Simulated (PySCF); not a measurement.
Gas-phase reaction: 6 SH = S₆ + 3 H₂

Energies from PySCF (xtb for GFN2), thermal terms from the rigid-rotor harmonic-oscillator model, ideal gas at 1 bar. † marks an energy on the PBE0/def2-TZVP geometry and frequencies; other levels use their own. Open shells (unrestricted): SH (multiplicity 2); the rest are closed-shell singlets. GFN2 has no spin-polarisation term. Spin-orbit splitting is ignored; it lowers the true energy and changes the entropy of SH.

ωB97X-V/def2-TZVP† gives ΔH°(298 K) = -730 kJ.

Question: What do GFN2-xTB, ωB97M-V/def2-TZVP†, BLYP/def2-TZVP† give?

Answer: GFN2-xTB: -814 kJ; ωB97M-V/def2-TZVP†: -760 kJ; BLYP/def2-TZVP†: -706 kJ. For scale, ΔH°(298 K) is -730 kJ at this level, -760 kJ at ωB97M-V/def2-TZVP†, and runs from -1041 to -103 kJ over the 19 levels computed.
